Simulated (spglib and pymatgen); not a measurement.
**SnHgF6: one structure**

Input:

```cif
data_F6HgSn
_chemical_formula_sum 'Sn1 Hg1 F6'
_space_group_name_H-M_alt 'P 1'
_space_group_IT_number 1
_cell_length_a 5.92634
_cell_length_b 5.92634
_cell_length_c 5.92634
_cell_angle_alpha 52.365
_cell_angle_beta 52.365
_cell_angle_gamma 52.365
loop_
_space_group_symop_operation_xyz
  'x, y, z'
loop_
_atom_site_label
_atom_site_type_symbol
_atom_site_fract_x
_atom_site_fract_y
_atom_site_fract_z
_atom_site_occupancy
Sn1 Sn 0.00000 0.00000 0.00000 1
Hg1 Hg 0.50000 0.50000 0.50000 1
F1 F 0.06900 0.38652 0.77194 1
F2 F 0.93100 0.61348 0.22806 1
F3 F 0.77194 0.06900 0.38652 1
F4 F 0.22806 0.93100 0.61348 1
F5 F 0.38652 0.77194 0.06900 1
F6 F 0.61348 0.22806 0.93100 1
```

Problem. Determine the space group and list the independent atoms.

Solution. Trigonal, point group -3, Pearson symbol hR8; the primitive cell holds 8 atoms. Sites, in one of the equivalent choices of origin:

Space group R-3, hexagonal axes (No. 148); a = 5.2298 Å, b = 5.2298 Å, c = 15.2984 Å, α = 90.00°, β = 90.00°, γ = 120.00°

```
atom  site  symmetry       x       y       z
----  ----  --------  ------  ------  ------
Sn      3a       -3.  0.0000  0.0000  0.0000
Hg      3b       -3.  0.0000  0.0000  0.5000
F      18f         1  0.3560  0.0295  0.2575
```

Structure: Materials Project mp-36508, relaxed with DFT. By spglib and pymatgen, symprec 0.01 Å.
